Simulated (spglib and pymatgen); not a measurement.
Space group P321 (No. 150); a = 9.184 Å, b = 9.184 Å, c = 5.092 Å, α = 90.00°, β = 90.00°, γ = 120.00°

| atom | site | symmetry | x | y | z |
|---|---|---|---|---|---|
| Na | 3f | .2. | 0.7025 | 0.7025 | 0.5000 |
| Na | 3e | .2. | 0.0000 | 0.6313 | 0.0000 |
| Pd | 2d | 3.. | 0.3333 | 0.6667 | 0.4937 |
| Pd | 1a | 32. | 0.0000 | 0.0000 | 0.0000 |
| F | 6g | 1 | 0.4680 | 0.2484 | 0.2928 |
| F | 6g | 1 | 0.1073 | 0.2005 | 0.2093 |
| F | 6g | 1 | 0.1359 | 0.5480 | 0.2795 |

How many optical modes are there at Γ, of which symmetry, and which show in IR and Raman spectra?

Point group 32, 27 atoms in the primitive cell, 81 modes. Γ = 12A1 + 15A2 + 27E. Acoustic: A2 + E. IR active: 14A2 + 26E. Raman active: 12A1 + 26E. Silent: none. (Labels as in phonopy's character tables, standard setting.)

Coordinates from mp-1210356 of the Materials Project (computed, not measured). Analysis: spglib and pymatgen, 0.01 Å.
